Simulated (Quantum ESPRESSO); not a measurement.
Quantum ESPRESSO run on CsBr (Pm-3m, 2 atoms in the cell): self-consistent single point.

Computed with PW91, PseudoDojo standard norm-conserving (PBE) pseudopotentials (plane waves; Quantum ESPRESSO).

```
CsBr
1.0
    4.32562     0.00000     0.00000
    0.00000     4.32562     0.00000
    0.00000     0.00000     4.32562
Cs Br
1 1
Direct
  0.00000   0.00000   0.00000
  0.50000   0.50000   0.50000
```

Reference input (self-consistent single point, DFT, revPBE, plane waves, PseudoDojo standard norm-conserving (PBE) pseudopotentials): ecutwfc = 50 Ry; occupations = smearing; smearing = gaussian; degauss = 0.000734986 Ry; input_dft = revpbe; potentials = {Cs: Cs.upf, Br: Br.upf}; K_POINTS = automatic 6 6 6 0 0 0; conv_thr = 1e-08 Ry; mixing_beta = 0.4. This run's input differs from it in these lines:

```diff
@@ -16,3 +16,3 @@
    degauss = 0.000734986
-   input_dft = 'revpbe'
+   input_dft = 'pw91'
 /
```

Output, abridged:

```
     Self-consistent Calculation

     iteration #  1     ecut=    50.00 Ry     beta= 0.40

     Threshold (ethr) on eigenvalues was too large:
     Diagonalizing with lowered threshold

     total energy              =     -78.57906123 Ry
     estimated scf accuracy    <       0.05301570 Ry

     iteration #  2     ecut=    50.00 Ry     beta= 0.40

     total energy              =     -78.58616389 Ry
     estimated scf accuracy    <       0.00405824 Ry

     iteration #  3     ecut=    50.00 Ry     beta= 0.40

     total energy              =     -78.58688340 Ry
     estimated scf accuracy    <       0.00085176 Ry

   [... 2 blocks of this kind left out ...]

     iteration #  6     ecut=    50.00 Ry     beta= 0.40

     total energy              =     -78.58702830 Ry
     estimated scf accuracy    <       0.00000066 Ry

     iteration #  7     ecut=    50.00 Ry     beta= 0.40
     End of self-consistent calculation

     the Fermi energy is     4.7328 ev

!    total energy              =     -78.58702865 Ry
     estimated scf accuracy    <          8.2E-09 Ry
     smearing contrib. (-TS)   =      -0.00000000 Ry
     internal energy E=F+TS    =     -78.58702865 Ry

     convergence has been achieved in   7 iterations

     Forces acting on atoms (cartesian axes, Ry/au):

     atom    1 type  1   force =     0.00000000    0.00000000    0.00000000
     atom    2 type  2   force =     0.00000000    0.00000000    0.00000000

     Total force =     0.000000     Total SCF correction =     0.000000

          total   stress  (Ry/bohr**3)                   (kbar)     P=        4.58
   0.00003111   0.00000000   0.00000000            4.58        0.00        0.00
   0.00000000   0.00003111   0.00000000            0.00        4.58        0.00
   0.00000000   0.00000000   0.00003111            0.00        0.00        4.58

   JOB DONE.
```

The run converged in 7 iterations. Against the reference run the pressure goes from 1.73 to 0.46 GPa and the gap on the mesh goes from 4.652 to 4.413 eV.

The starting cell comes from a database of computed structures (which also holds hypothetical and non-ambient phases and stackings), without a prior relaxation at this level.
